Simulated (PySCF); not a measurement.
C2H4ClFSi2, SMILES [Si@H](Cl)(C#C[SiH3])F.

The structure is a stationary point at PBE-D3(BJ)/def2-SVP. The structure was generated by enumeration; whether it is a known compound was not checked.

The numbers are results of PBE/def2-TZVP run with PySCF, not measurements.

Gas-phase values at a fixed geometry.

```yaml
total_energy: -1217.13201 hartree
highest_occupied_level: -7.43 eV
lowest_empty_level: -2.37 eV
orbital_gap: 5.06 eV
dipole_moment: 2.04 D
quadrupole, principal values (traceless, Buckingham form, about the centre of nuclear charge): -5.84, -1.02, 6.86 D·Å
mean_static_polarisability: 90.4 bohr³ (13.40 Å³)
polarisability_principal_values: 65.4, 75.3, 130.5 bohr³
```
